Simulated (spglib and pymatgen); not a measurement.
**K2Sn2O3: one structure**

```
K2Sn2O3
1.0
    3.00871     1.73708     4.73415
   -3.00871     1.73708     4.73415
    0.00000    -3.47416     4.73415
K Sn O
2 2 3
Cartesian
  0.00000   0.00000   7.10123
  3.00871   1.73708   4.73415
  0.00000   0.00000   3.44100
  0.00000   0.00000  10.76145
  1.50436   2.60562   7.10123
  0.00000  -1.73708   2.36708
 -1.50436  -0.86854  11.83538
```

### Question
Give the reciprocal lattice vectors (with 2π) and the volume of the Brillouin zone.

### Answer
rows in 1/Å:
```
 1.0442   0.6028   0.4424
-1.0442   0.6028   0.4424
 0.0000  -1.2057   0.4424
```

Zone volume 1.671 Å⁻³.

### Question
How many irreducible k-points remain of a Γ-centred 7×7×7 mesh, with time reversal?

### Answer
44 of 343.

### Question
Which high-symmetry points and path would a band plot use?

### Answer
One answer among several that fit: the path of Hinuma et al. (seekpath, lattice type hR1): Γ–T, T–H_2, H_0–L, L–Γ, Γ–S_0, S_2–F, F–Γ.

```csv
point,k1,k2,k3
Γ,0.0000,0.0000,0.0000
T,0.5000,0.5000,0.5000
H_2,0.7436,0.2564,0.5000
H_0,0.5000,-0.2564,0.2564
L,0.5000,0.0000,0.0000
S_0,0.3782,-0.3782,0.0000
S_2,0.6218,0.0000,0.3782
F,0.5000,0.0000,0.5000
```

Coordinates from mp-7502 of the Materials Project (computed, not measured). By spglib and pymatgen, symprec 0.01 Å.
